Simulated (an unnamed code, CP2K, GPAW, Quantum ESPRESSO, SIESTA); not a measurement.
CaZn (P1, 2 atoms in the cell) computed with different codes at matched settings

Self-consistent single point.

```xyz
2
Lattice="1.9590 1.1310 4.2971 -1.9590 1.1310 4.2971 0.0000 -2.2620 4.2971" Properties=species:S:1:pos:R:3 pbc="T T T"
Ca    -0.0020     0.0062    -0.0510
Zn     0.0020    -0.0062     6.4966
```

Shared settings, as the unnamed code writes them: kpoints.mp_grid.grid = 7 7 7; scf.occupations.method = gaussian; scf.occupations.width = 0.2 eV. Potentials and cutoffs stand in the table.

| code | model | pressure (GPa) | largest force (eV/Å) | cutoff |
|---|---|---|---|---|
| Quantum ESPRESSO | LDA (PZ), GBRV 1.5 ultrasoft (LDA) pseudopotentials | -3.08 | 0.216 | 50 Ry |
| SIESTA | LDA PW92, numerical atomic orbitals DZP, PseudoDojo LDA standard norm-conserving potentials (rewritten from UPF to PSML) | 0.95 | 0.418 | grid 350 Ry |
| CP2K | LDA (Pade form), GPW, DZVP-MOLOPT-SR-GTH basis, GTH-PADE potentials (GTH_POTENTIALS) | -2.53 | 0.216 | grid 600 Ry |
| GPAW | LDA (Perdew-Wang 92), GPAW PAW datasets LDA (gpaw-data 1.0.1) | -2.69 | 0.220 | 800 eV |
| unnamed code | LDA (PW92), PAW files made with PBE | -2.82 | 0.216 | default |

The spread over the programs that give each value: pressure within 4.03 GPa; largest force within 0.202 eV/Å.

SIESTA and CP2K use small atom-centred bases, whose incompleteness enters pressures, forces and empty levels differently from a plane-wave cutoff. The unnamed code's pressure is given at a fixed set of plane waves, as the other plane-wave codes print theirs. The same LDA comes in different parametrisations, which differ slightly. In the pressure, SIESTA (by 3.78) lies more than 1 GPa from the median of the plane-wave programs. In the force vectors, SIESTA (by 0.202) lies more than 0.08 eV/Å from the median of the plane-wave programs.

The starting cell comes from a database of computed structures (which also holds hypothetical and non-ambient phases and stackings), without a prior relaxation at this level. Its atoms were displaced at random from the sites of space group no. 166.

Left out of this page: Elk and FLEUR (not drawn, or without a comparable value).

Keys are those of the unnamed code.
